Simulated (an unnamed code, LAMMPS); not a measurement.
# Site preference of F in place of O in glassy 29BaO-71TiO2 (mol %) (65 atoms), part 2 of 3

Aim: make F in place of O at several sites of glassy 29BaO-71TiO2 (mol %) (65 atoms), relax each, and compare their energies.

unnamed code; Kohn-Sham DFT, PBE, PAW (set soft_1), plane waves.

The cell: 7 Ba, 17 Ti and 41 O. The quench rate of 10 K/ps is many orders above laboratory rates. The starting topology of bonds comes from the classical model. The Brillouin zone is sampled at Γ only, in a cell whose shortest periodic width is 10 Å. Spin–orbit coupling is left out.

So far. Step 2 (Single point at the start): The r.m.s. force at the start is 0.66 eV/Å. Step 3 (Relaxation): The relaxation converged after 29 steps, 4.00 eV below its start, with a largest force component of 0.036 eV/Å.

## Step 4: Single point at the relaxed geometry

The electronic structure is read at the final geometry, in a run of its own.

input.yaml reads:

```yaml
crystal:
  lattice:
    - [9.83355, 0.0, 0.0]
    - [0.0, 9.83355, 0.0]
    - [0.0, 0.0, 9.83355]
  atoms:
    - { symbol: Ba, position: [0.95996, 0.67092, 0.58082] }
    - { symbol: Ba, position: [0.3318, 0.66536, 0.11007] }
    - { symbol: Ba, position: [0.50327, 0.17349, 0.64229] }
    - { symbol: Ba, position: [0.99914, 0.17661, 0.70469] }
    - { symbol: Ba, position: [0.16381, 0.25059, 0.38312] }
    - { symbol: Ba, position: [0.72147, 0.7992, 0.13185] }
    [... 53 atom lines left out ...]
    - { symbol: O, position: [0.85793, 0.8336, 0.8633] }
    - { symbol: O, position: [0.95885, 0.93992, 0.43122] }
    - { symbol: O, position: [0.01713, 0.04476, 0.91578] }
    - { symbol: O, position: [0.23655, 0.10234, 0.58186] }
    - { symbol: O, position: [0.43605, 0.94759, 0.47202] }
    - { symbol: O, position: [0.8668, 0.22731, 0.20879] }
kpoints:
  mp_grid: { grid: [1, 1, 1] }
hamiltonian:
  xc: pbe
  pseudopotentials: { kind: paw, paw: { folder: soft_1 } }
scf:
  occupations: { method: fixed }
output:
  forces: true
  stress: true
  populations: true
  dos:
    method: { smearing: { sigma: 0.1 } }
    de: 0.1
    projected: { site_lists: { Ba: [Ba], O: [O], Ti: [Ti] } }
  eigenvalues: true
  write_density: true
  write_potential: true
  volumetric_format: npy
  elf: true
```

On the command line:

```
dft run input.yaml --threads 4 --pin off --max-ram 8192MiB --backend cpu --events-out ev --progress --plain --runs-dir out
```

Numbers of over 12 decimals in the logs are rounded to 6 here.

The program printed:

```text
[...]
Crystal: 65 atoms, lattice volume = 950.892 Å³
Basis set: ecut = 420 eV, 18805 PW (Γ), exchange–correlation on 144×144×144 points (8 copies of the dense FFT grid, shifted against one another)
Bands: 325, of which v1, the nominal top of the filled ones, is band 260 counted from 1 (259 counted from 0)
Symmetry: 1 space group operations
[...]
k-points: 1
[...]
SCF iter   1: F=—  HF=-107509.506290 eV  |F-HF|=—  |Δ(HF+E_count)|=         —  Δρ=4.76e-2  dr2=3.56e1  ethr=3.10e-3  ⟨swp⟩=5.0  Hψ=1012  notcnv=0  defer=60
[...]
SCF iter  16: F=-107502.040120 eV  HF=-107502.040120 eV  |F-HF|=7.14e-9  |Δ(HF+E_count)|=   2.60e-8  Δρ=1.59e-6  dr2=2.96e-8  ethr=1.92e-11  ⟨swp⟩=15.0  Hψ=2475  notcnv=0
SCF 1 converged in 16 iterations: F = -107502.040120 eV  dr2 = 2.96e-8
[...]
SCF converged after 16 iterations
Free energy (F): -107502.040120 eV
[...]
Internal energy: -107502.040120 eV  (E = F + TS)
E sigma→0 (E₀):  -107502.040120 eV
Fermi energy:    6.602128 eV
[...]
--- Forces (eV/Å), atoms counted from 1 ---
  atom   1  Ba    -0.00869121     0.00569413    -0.00554353
  atom   2  Ba    -0.00541424    -0.01340739    -0.00770494
  atom   3  Ba     0.00084104     0.01981237     0.00463147
  atom   4  Ba    -0.01106622     0.00161730    -0.00492113
  atom   5  Ba    -0.00857922     0.01448851    -0.01337941
  atom   6  Ba     0.01015245    -0.00791079     0.00138547
  atom   7  Ba     0.00114625    -0.00561084    -0.01565894
  atom   8  Ti     0.01971978    -0.00302804    -0.00141058
  atom   9  Ti     0.01147415    -0.01112396     0.01393952
  atom  10  Ti     0.02599237    -0.00747979    -0.01130985
  atom  11  Ti    -0.00609757    -0.01276405    -0.01643783
  atom  12  Ti     0.00721944     0.03554616    -0.02108038
  atom  13  Ti     0.00934909     0.02281546    -0.02556735
  atom  14  Ti    -0.00231249     0.01766739     0.03132628
[...]
atom  64  O      0.00207579    -0.00585472     0.02619066
  atom  65  O      0.01276714     0.00796196     0.01380817
  max |Σ_I F_I| component: 4.87e-5 eV/Å
--- Stress (GPa, compression-positive) ---
       -1.085195       1.148978      -0.230041
        1.148978      -0.313877      -1.277251
       -0.230041      -1.277251       0.353997
  P = ⅓ Tr σ = -0.3484 GPa (-3.484 kbar)
--- Band table (eV) ---
[...]
--- Löwdin populations: 65 sites ---
  site symbol       q [e]
     0     Ba      8.2102
     1     Ba      8.2169
     2     Ba      8.1960
[...]
64      O      6.7713
  spilling = 0.005873 (of n_electrons = 520.000000)
```

Elapsed: 14 s, on 4 threads of Arm Neoverse V2, shared host; peak memory 1.3 GiB; 54 s of CPU time.

The run gave:

| Quantity | Value |
| --- | --- |
| free energy | -107502.0401 eV |
| free energy per atom | -1653.8775 eV/atom |
| SCF cycles | 16 |
| pressure | -0.3484 GPa |
| r.m.s. force component | 0.01212 eV/Å |
| longest force | 0.04195 eV/Å |
| Fermi energy | 6.602 eV |
| gap (highest filled to lowest empty level) | 2.895 eV |
| spilling of the projection | 0.005873 |

Löwdin charges by element (they lack the spilled electrons, 0.047 e an atom on average):

| element | coordination | atoms | mean charge (e) | spread | least | most |
| --- | --- | --- | --- | --- | --- | --- |
| Ba | all | 7 | 1.79 | 0.0073 | 1.78 | 1.80 |
| O | all | 41 | -0.774 | 0.0471 | -0.925 | -0.703 |
| Ti | all | 17 | 1.31 | 0.0215 | 1.27 | 1.35 |

Density of states as counts of states in windows of 1 eV (from the Fermi level), total and the larger projections:

| from (eV) | to (eV) | total | O p | Ti d | Ba p |
| --- | --- | --- | --- | --- | --- |
| -14 | -11 | 0.0 | 0.0 | 0.0 | 0.0 |
| -11 | -10 | 33.8 | 1.1 | 0.2 | 31.8 |
| -10 | -9 | 8.2 | 0.3 | 0.1 | 7.5 |
| -9 | -5 | 0.0 | 0.0 | 0.0 | 0.0 |
| -5 | -4 | 1.0 | 0.7 | 0.2 | 0.0 |
| -4 | -3 | 66.8 | 47.9 | 15.3 | 0.3 |
| -3 | -2 | 64.4 | 50.5 | 10.7 | 0.6 |
| -2 | -1 | 57.3 | 48.9 | 5.9 | 0.4 |
| -1 | 0 | 54.8 | 50.3 | 2.7 | 0.3 |
| 0 | 1 | 1.7 | 1.6 | 0.1 | 0.0 |
| 1 | 2 | 0.0 | 0.0 | 0.0 | 0.0 |
| 2 | 3 | 3.7 | 0.3 | 3.3 | 0.0 |
| 3 | 4 | 47.6 | 5.7 | 39.2 | 0.0 |
| 4 | 5 | 50.2 | 9.3 | 36.0 | 0.0 |

With fixed occupations the program's Fermi level is the highest filled level; weight inside the gap is the broadening of levels at its edges.

Between -26 and -14 eV lie 96 more states.

The stored curve holds about 384 of the 520 electrons; the rest, give or take the few that broadening carries across the Fermi level, lie in deeper levels below its range.

The levels nearest the highest filled one (over half full), pooled over k-points and spins:

| level less the highest filled one (eV) | occupation |
| --- | --- |
| -0.234 | 2 |
| -0.180 | 2 |
| -0.124 | 2 |
| -0.105 | 2 |
| -0.0462 | 2 |
| 0 | 2 |
| 2.90 | 0 |
| 2.99 | 0 |
| 3.04 | 0 |
| 3.11 | 0 |
| 3.15 | 0 |
| 3.20 | 0 |

Valence density in the bc plane at fractional x = 0.951, with atoms of Ba and Ti and O within 0.2 Å of it. It is the smooth field of the valence electrons, not physical close to the nuclei.

Ten steps, logarithmic in the rise over the least value, from '_' (0.01 × 1e0 e/Å³) to '@' (8.98 × 1e0 e/Å³), each cell a mean:
```
======------------::..............____________........::
++**++--::::------::..........____________..::::::::::--
==++==--::..::::::....::::::::..________..::--==--::::--
------::::::::......::==++++==::..____....::--==--::..::
....::--====--::....--**%%%%**--..______....::::::......
__..--++++++++==::::==##@@@@##==::__________........____
__::==++++++++++--..--++####++--::..::::....____________
__::==++++++++++--....::====--::::====++==--..__________
__..--==++++++--::______......::==++++++++==::..________
____..::------::..__________..--++++====++++--..________
..____..........______________::++++++++++++--..........
::..____........______________::==++++++++==::..::======
++::..__........________..____..::--====--::..::==##%%##
++--..____......__....::----::..__........__..::++%%@@%%
==::____________....--++****==::______________::==**####
::..__________....::==##@@%%++--..____________..--======
..________........::==##%%%%++--................::::::::
::........::----::..--==**++==--::..::::::::....::------
++--::..::--====::....::--==++**==::::----::....::==****
##++--::--====--::..__..::==####**--::::::::....--++%%@@
%%++==**##**==::..______..==**##++--........__..::++%%@@
++==**@@@@%%++::..______..--======::..__________..--++**
----**@@@@%%++::..______..::--==--::..____________..::--
::--++####**==::::..____....::::::..________________....
```
Columns run along b (9.8 Å), rows up along c (9.8 Å). Atoms in or near the plane, at fractional coordinates: Ba at (0.67, 0.58), Ti at (0.14, 0.07), O at (0.46, 0.77), O at (0.44, 0.33), O at (0.97, 0.16), O at (0.94, 0.43).

ELF in the bc plane at fractional x = 0.951, with atoms of Ba and Ti and O within 0.2 Å of it. It is the smooth field of the valence electrons, not physical close to the nuclei.

Ten even steps from '0' (0.01) to '9' (0.87), each cell a mean:
```
7852114775100012100000111014
8985125774100000000001342115
8985113542012221000002454114
6642111110367874101002454202
1124676301688797200001332100
0169999831796597200000111000
0499658951599995113421000000
0499769960268851379985100000
0279999840023203897699500000
0025665310000006970069710000
1000111000000016981179601343
6200122110000003899998315898
9510233210012100379973038989
9610122100367641013310058857
8510000002699985100000148888
5200000003886897200110013566
1000133212787885102443000111
4200467621478742004675200124
8621478741133245313776201589
8820146751000367512564104886
8724542331000255310231016986
8358873000000123210000004899
2158884000001355541000001344
2225652343101255531000000000
```
Columns run along b (9.8 Å), rows up along c (9.8 Å). Atoms in or near the plane, at fractional coordinates: Ba at (0.67, 0.58), Ti at (0.14, 0.07), O at (0.46, 0.77), O at (0.44, 0.33), O at (0.97, 0.16), O at (0.94, 0.43).

The highest filled and lowest empty levels differ by 2.90 eV (at Γ alone); a semilocal functional tends to put such gaps too low. In a disordered cell it changes from sample to sample, and tail or defect levels can set it. Mean Löwdin charges: Ba +1.79, O -0.77, Ti +1.31 e (they miss 0.59 % of the electrons, so they add up to more than the cell's charge). The largest share in the top eV of filled states is O p (93 % of the projected weight), and in the lowest eV of empty states Ti d (86 % of the projected weight).

## Step 5: F on a site of O, site O42

The site has 2 bonded neighbours (Ti2) at 1.89 Å on average, by cutoffs that count no bonds between two metal atoms or like ions. The change is made in the relaxed cell and the atoms are relaxed again, with spin allowed.

input.yaml reads:

```yaml
crystal:
  lattice:
    - [9.83355, 0.0, 0.0]
    - [0.0, 9.83355, 0.0]
    - [0.0, 0.0, 9.83355]
  atoms:
    [... atom lines 1 to 38 left out ...]
    - { symbol: O, position: [0.6103, 0.99733, 0.89659] }
    - { symbol: O, position: [0.35803, 0.55426, 0.84669] }
    - { symbol: O, position: [0.2338, 0.75073, 0.49536] }
    - { symbol: F, position: [0.64817, 0.44901, 0.84135], spin: 0.6 }
    - { symbol: O, position: [0.82012, 0.19725, 0.48333] }
    - { symbol: O, position: [0.39542, 0.93121, 0.74239] }
    - { symbol: O, position: [0.26672, 0.5057, 0.32776] }
    [... atom lines 46 to 65 left out ...]
magnetization:
  spin_polarized: true
kpoints:
  mp_grid: { grid: [1, 1, 1] }
hamiltonian:
  xc: pbe
  pseudopotentials: { kind: paw, paw: { folder: soft_1 } }
scf:
  occupations: { method: fermi_dirac, width: 0.025 }
  lower_state_search: "off"
output:
  forces: true
  eigenvalues: true
relax:
  f_tol: 0.05
  max_steps: 90
```

The program printed:

```text
[...]
Crystal: 65 atoms, lattice volume = 950.892 Å³
Basis set: ecut = 420 eV, 18805 PW (Γ), exchange–correlation on 144×144×144 points (8 copies of the dense FFT grid, shifted against one another)
Bands: 327, of which v1, the nominal top of the filled ones, is band 261 counted from 1 (260 counted from 0)
Symmetry: 1 space group operations
[...]
k-points: 1
[...]
Starting moments: Σ|m| = 1.8 μB on 3 of 65 sites
[...]
SCF iter   1: F=—  HF=-107759.748207 eV  |F-HF|=—  |Δ(HF+E_count)|=         —  Δρ=4.73e-2 (↑4.73e-2 ↓4.64e-2)  dr2=1.35e2  dr2_m=5.61e-1  M=0.848 μB ∫|m|=1.038 μB  β_m=0.30  ethr=3.10e-3  ⟨swp⟩=7.0  Hψ=2650  notcnv=0
[...]
spin=Collinear: Resta preconditioning applied to the charge; magnetization (m = ρ↑ − ρ↓) channel mixes plain (no charge-response kernel on spin).
SCF iter   2: F=—  HF=-107747.405125 eV  |F-HF|=—  |Δ(HF+E_count)|=    1.23e1  Δρ=2.33e-2 (↑2.12e-2 ↓2.33e-2)  dr2=2.77e1  dr2_m=6.02e-1  M=0.031 μB ∫|m|=0.321 μB  β_m=0.30  ethr=3.10e-3  ⟨swp⟩=3.5  Hψ=1650  notcnv=0  defer=100
[...]
SCF iter  10: F=—  HF=-107741.341514 eV  |F-HF|=—  |Δ(HF+E_count)|=   1.75e-2  Δρ=1.46e-3 (↑1.46e-3 ↓1.05e-3)  dr2=3.51e-2  dr2_m=9.02e-3  M=0.975 μB ∫|m|=1.142 μB  β_m=0.30  ethr=4.24e-5  ⟨swp⟩=4.0  Hψ=1085  notcnv=0  defer=86
[...]
spin-set hold released at iteration 10 (site moments contracting): the magnetisation degrees of freedom join the quasi-Newton model from the next iteration; the mixer history was flushed
SCF iter  11: F=—  HF=-107741.347623 eV  |F-HF|=—  |Δ(HF+E_count)|=   6.11e-3  Δρ=9.24e-4 (↑9.24e-4 ↓7.69e-4)  dr2=1.87e-2  dr2_m=3.71e-3  M=0.950 μB ∫|m|=1.128 μB  β_m=0.31  ethr=6.74e-6  ⟨swp⟩=5.5  Hψ=1009  notcnv=0  defer=83
[...]
SCF iter  19: F=-107741.359146 eV  HF=-107741.359148 eV  |F-HF|=1.96e-6  |Δ(HF+E_count)|=   1.05e-6  Δρ=1.22e-5 (↑1.22e-5 ↓5.68e-6)  dr2=3.36e-6  dr2_m=3.12e-7  M=0.972 μB ∫|m|=1.195 μB  ethr=3.59e-9  ⟨swp⟩=2.0  Hψ=1828  notcnv=0
SCF 1 converged in 19 iterations: F = -107741.359146 eV  dr2 = 3.36e-6
[...]
relax step   1: F+E_penalty+E_count = -107741.35914574 eV  Δ(F+E_penalty+E_count) = +0.000e0 eV  max|allowed force component| = 2.905e0 eV/Å  Δτ_max = 0.0000 Å  (19 SCF iters, dr2 threshold 6.25e-5 eV, accepted)
[... from here on, the SCF cycles and remarks between the steps are left out ...]
relax step   2: F+E_penalty+E_count = -107741.66020036 eV  Δ(F+E_penalty+E_count) = -3.011e-1 eV  max|allowed force component| = 9.752e-1 eV/Å  Δτ_max = 0.1961 Å  (12 SCF iters, dr2 threshold 1.00e-4 eV, accepted)
relax step   3: F+E_penalty+E_count = -107741.82779320 eV  Δ(F+E_penalty+E_count) = -1.676e-1 eV  max|allowed force component| = 4.820e-1 eV/Å  Δτ_max = 0.0605 Å  (9 SCF iters, dr2 threshold 5.94e-5 eV, accepted)
relax step   4: F+E_penalty+E_count = -107741.81251199 eV  Δ(F+E_penalty+E_count) = +1.528e-2 eV  max|allowed force component| = 4.377e-1 eV/Å  Δτ_max = 0.1881 Å  (10 SCF iters, dr2 threshold 2.62e-5 eV, rejected (line search))
relax step   5: F+E_penalty+E_count = -107741.90811281 eV  Δ(F+E_penalty+E_count) = -8.032e-2 eV  max|allowed force component| = 1.246e-1 eV/Å  Δτ_max = 0.0628 Å  (16 SCF iters, accepted)
relax step   6: F+E_penalty+E_count = -107741.93380212 eV  Δ(F+E_penalty+E_count) = -2.569e-2 eV  max|allowed force component| = 1.224e-1 eV/Å  Δτ_max = 0.1000 Å  (15 SCF iters, accepted)
relax step   7: F+E_penalty+E_count = -107741.94749170 eV  Δ(F+E_penalty+E_count) = -1.369e-2 eV  max|allowed force component| = 9.387e-2 eV/Å  Δτ_max = 0.0606 Å  (15 SCF iters, accepted)
relax step   8: F+E_penalty+E_count = -107741.95576056 eV  Δ(F+E_penalty+E_count) = -8.269e-3 eV  max|allowed force component| = 9.240e-2 eV/Å  Δτ_max = 0.0293 Å  (9 SCF iters, dr2 threshold 5.19e-6 eV, accepted)
relax step   9: F+E_penalty+E_count = -107741.96337014 eV  Δ(F+E_penalty+E_count) = -7.610e-3 eV  max|allowed force component| = 8.499e-2 eV/Å  Δτ_max = 0.0481 Å  (9 SCF iters, dr2 threshold 5.02e-6 eV, accepted)
relax step  10: F+E_penalty+E_count = -107741.96860687 eV  Δ(F+E_penalty+E_count) = -5.237e-3 eV  max|allowed force component| = 9.263e-2 eV/Å  Δτ_max = 0.0453 Å  (8 SCF iters, dr2 threshold 6.11e-6 eV, accepted)
relax step  11: F+E_penalty+E_count = -107741.97434556 eV  Δ(F+E_penalty+E_count) = -5.739e-3 eV  max|allowed force component| = 8.785e-2 eV/Å  Δτ_max = 0.0663 Å  (9 SCF iters, dr2 threshold 7.26e-6 eV, accepted)
relax step  12: F+E_penalty+E_count = -107741.97937332 eV  Δ(F+E_penalty+E_count) = -5.028e-3 eV  max|allowed force component| = 6.467e-2 eV/Å  Δτ_max = 0.0558 Å  (9 SCF iters, dr2 threshold 6.94e-6 eV, accepted)
relax step  13: F+E_penalty+E_count = -107741.98256522 eV  Δ(F+E_penalty+E_count) = -3.192e-3 eV  max|allowed force component| = 5.015e-2 eV/Å  Δτ_max = 0.0294 Å  (12 SCF iters, accepted)
relax step  14: F+E_penalty+E_count = -107741.97989010 eV  Δ(F+E_penalty+E_count) = +2.675e-3 eV  max|allowed force component| = 1.621e-1 eV/Å  Δτ_max = 0.0592 Å  (15 SCF iters, rejected (line search))
relax step  15: F+E_penalty+E_count = -107741.98724613 eV  Δ(F+E_penalty+E_count) = -4.681e-3 eV  max|allowed force component| = 5.021e-2 eV/Å  Δτ_max = 0.0288 Å  (15 SCF iters, accepted)
relax step  16: F+E_penalty+E_count = -107741.98989537 eV  Δ(F+E_penalty+E_count) = -2.649e-3 eV  max|allowed force component| = 4.413e-2 eV/Å  Δτ_max = 0.0319 Å  (12 SCF iters, accepted)
relax step  17: F+E_penalty+E_count = -107741.99219332 eV  Δ(F+E_penalty+E_count) = -2.298e-3 eV  max|allowed force component| = 4.996e-2 eV/Å  Δτ_max = 0.0807 Å  (15 SCF iters, accepted)
SCF converged after 15 iterations
Magnetization: 0.9992 μB (260.9996 up, 260.0004 down)
Absolute magnetization: 1.2271 μB (∫|ρ↑−ρ↓|, with the PAW one-centre terms)
[...]
Per-site moments (μB) at R_I (Å): [(0.00079935, 1.136877), (0.000748919, 1.079753), (8.727736266718992e-5, 1.072442), (0.000630477, 1.022229), (0.000659403, 1.058680), [...]
Free energy (F): -107741.992193 eV
[...]
Internal energy: -107741.989191 eV  (E = F + TS)
E sigma→0 (E₀):  -107741.990692 eV
Entropy (-TS):   -0.003002 eV (-0.046 meV/atom)
Fermi energy:    9.466281 eV
[...]
--- Forces (eV/Å), atoms counted from 1 ---
  atom   1  Ba    -0.00938743     0.01270673    -0.00084484
  atom   2  Ba    -0.03071570    -0.00550217    -0.00452261
  atom   3  Ba    -0.01340039    -0.01629595    -0.01271047
  atom   4  Ba     0.00569843    -0.00940173     0.00029557
  atom   5  Ba    -0.00662160    -0.01468797     0.00626010
  atom   6  Ba     0.01525684     0.02330173    -0.00142057
  atom   7  Ba    -0.01887410    -0.02167154     0.00079755
  atom   8  Ti    -0.02070318    -0.01518395     0.00591903
  atom   9  Ti     0.00075028     0.02484434     0.02678826
  atom  10  Ti    -0.01482748    -0.04996515     0.01676135
  atom  11  Ti    -0.00741799    -0.00034406    -0.00555709
  atom  12  Ti     0.01118632    -0.01679218    -0.00872019
  atom  13  Ti     0.00398446     0.02544735     0.02768514
  atom  14  Ti    -0.00403508    -0.00153181     0.01594754
[...]
atom  64  O      0.00870511    -0.00355532    -0.02956409
  atom  65  O      0.01763004     0.00502724    -0.01822559
  max |Σ_I F_I| component: 2.40e-5 eV/Å
--- Band table (eV) ---
[...]
--- Relaxed structure (17 steps of the walk, 15 accepted, 0 SCFs on fresh bases) ---
  F+E_penalty+E_count = -107741.99219332 eV   max|allowed force component| = 4.996e-2 eV/Å
  atoms:
    - { symbol: Ba, position: [0.957881, 0.674139, 0.588006] }
    - { symbol: Ba, position: [0.318510, 0.671290, 0.090549] }
    - { symbol: Ba, position: [0.515029, 0.169724, 0.579977] }
    - { symbol: Ba, position: [1.003692, 0.164432, 0.700310] }
[...]
- { symbol: O, position: [0.875111, 0.234916, 0.216543] }
```

Wall time 6 min (4 threads); peak memory 2.1 GiB; 24 min of CPU time.

The relaxation converged after 17 steps, 0.633 eV below its start, with a largest force component of 0.050 eV/Å.

A closer look about the F atom, after relaxation: 13 atoms, nearest first, numbered in the order of the input, with positions taken from that point.

| atom | x | y | z | distance (Å) | bonds | moment (μB) |
| --- | --- | --- | --- | --- | --- | --- |
| F42 | 0.00 | 0.00 | 0.00 | 0.00 | 3 | 0.00 |
| Ti17 | 1.85 | -0.12 | 0.68 | 1.97 | 4 | 0.02 |
| Ti24 | -1.20 | 1.56 | -0.60 | 2.06 | 5 | 0.15 |
| O48 | 0.38 | 2.41 | -1.56 | 2.89 | 4 | 0.00 |
| O49 | 2.05 | -1.84 | 1.10 | 2.96 | 4 | 0.00 |
| O40 | -2.85 | 0.94 | -0.02 | 3.00 | 3 | -0.02 |
| O30 | -0.92 | 2.83 | 0.63 | 3.04 | 4 | -0.01 |
| O33 | 3.00 | 0.13 | -0.61 | 3.07 | 4 | 0.00 |
| O32 | 1.96 | 0.88 | 2.24 | 3.11 | 3 | 0.00 |
| O46 | -1.82 | 1.81 | -2.43 | 3.53 | 3 | 0.00 |
| O34 | 0.94 | 0.48 | -3.42 | 3.57 | 3 | 0.00 |
| Ba7 | -0.27 | -2.56 | 2.54 | 3.62 | 10 | 0.00 |
| O26 | -2.38 | -0.58 | 2.78 | 3.70 | 4 | 0.00 |

The column of bonds counts only the pairs O-Ti within 2.64 Å, O-Ba within 3.29 Å, Ti-F within 2.54 Å, Ba-F within 3.62 Å; other neighbours, such as metal atoms beside each other in a compound, aren't counted, and periodic images can show an atom twice.

The largest move is 0.62 Å, by Ba3.

[end of part 2 of 3]

[Logs are printed without paths, hosts, clocks, repeated set-up lines and the standing remarks that a program may print on its own settings, such as how far it seeks lower states.]

[Hosts, paths, dates, database ids (printed as entryN), source tags and the programs' standing remarks are cut or masked in the printed files.]
